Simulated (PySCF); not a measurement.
Chain-length series, n-germane fluoro/fluoro (end groups after the name). Gas-phase values, no solvent. One relaxed conformer stands for each flexible species; it need not be the lowest. Strings in code marks are SMILES.

Level of theory: PySCF with PBE-D3(BJ)/def2-TZVP // PBE-D3(BJ)/def2-SVP. All candidates: neutral, multiplicity 1. Delta-SCF ions had no search for a lower state. Excitations are Tamm–Dancoff values on a coarser integration grid. The basis has no diffuse functions, so Rydberg states are missing or too high.

```json
{
  "HOMO": "-6.87 eV",
  "brightest of the four lowest singlets (TDA)": "5.29 eV",
  "vertical ionisation energy (Delta-SCF)": "9.15 eV"
}
```

### Question
Identify which member has these values.
A) `[F][GeH2][GeH2][GeH2][GeH2][GeH2][GeH2][F]`
B) `[F][GeH2][GeH2][GeH2][GeH2][F]`
C) `[F][GeH2][GeH2][GeH2][F]` (F–Ge–Ge–Ge torsion 178°, Ge–Ge–Ge–F torsion 178°)
D) `[F][GeH2][GeH2][GeH2][GeH2][GeH2][GeH2][GeH2][GeH2][GeH2][F]`

### Answer
B, `[F][GeH2][GeH2][GeH2][GeH2][F]`. The others give `[F][GeH2][GeH2][GeH2][F]` (F–Ge–Ge–Ge torsion 178°, Ge–Ge–Ge–F torsion 178°): -7.12 eV, 5.32 eV, 9.68 eV; `[F][GeH2][GeH2][GeH2][GeH2][GeH2][GeH2][GeH2][GeH2][GeH2][F]`: -6.27 eV, 4.25 eV, 7.85 eV; `[F][GeH2][GeH2][GeH2][GeH2][GeH2][GeH2][F]`: -6.55 eV, 4.73 eV, 8.46 eV
